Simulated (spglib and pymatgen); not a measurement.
Given:

```cif
data_Au4Cd4Eu4
_chemical_formula_sum 'Eu4 Cd4 Au4'
_space_group_name_H-M_alt 'P 1'
_space_group_IT_number 1
_cell_length_a 7.57390
_cell_length_b 4.42957
_cell_length_c 8.93647
_cell_angle_alpha 90.000
_cell_angle_beta 90.000
_cell_angle_gamma 90.000
loop_
_space_group_symop_operation_xyz
  'x, y, z'
loop_
_atom_site_label
_atom_site_type_symbol
_atom_site_fract_x
_atom_site_fract_y
_atom_site_fract_z
_atom_site_occupancy
Eu1 Eu 0.45825 0.75000 0.68241 1
Eu2 Eu 0.54175 0.25000 0.31759 1
Eu3 Eu 0.04175 0.25000 0.18241 1
Eu4 Eu 0.95825 0.75000 0.81759 1
Cd1 Cd 0.64130 0.25000 0.93937 1
Cd2 Cd 0.35870 0.75000 0.06063 1
Cd3 Cd 0.85870 0.75000 0.43937 1
Cd4 Cd 0.14130 0.25000 0.56063 1
Au1 Au 0.75420 0.25000 0.62758 1
Au2 Au 0.24580 0.75000 0.37242 1
Au3 Au 0.74580 0.75000 0.12758 1
Au4 Au 0.25420 0.25000 0.87242 1
```

Problem. What is the symmetry of this crystal? Give space group, standard cell and sites.

Solution. Orthorhombic, point group mmm, Pearson symbol oP12; the primitive cell holds 12 atoms. Sites, in one of the equivalent choices of origin:

Space group Pnma (No. 62); a = 7.5739 Å, b = 4.4296 Å, c = 8.9365 Å, α = β = γ = 90.00°

```tsv
atom	site	symmetry	x	y	z
Eu	4c	.m.	0.0418	0.2500	0.1824
Cd	4c	.m.	0.1413	0.2500	0.5606
Au	4c	.m.	0.2458	0.7500	0.3724
```

Structure: Materials Project mp-11084, relaxed with DFT. By spglib and pymatgen, symprec 0.01 Å.
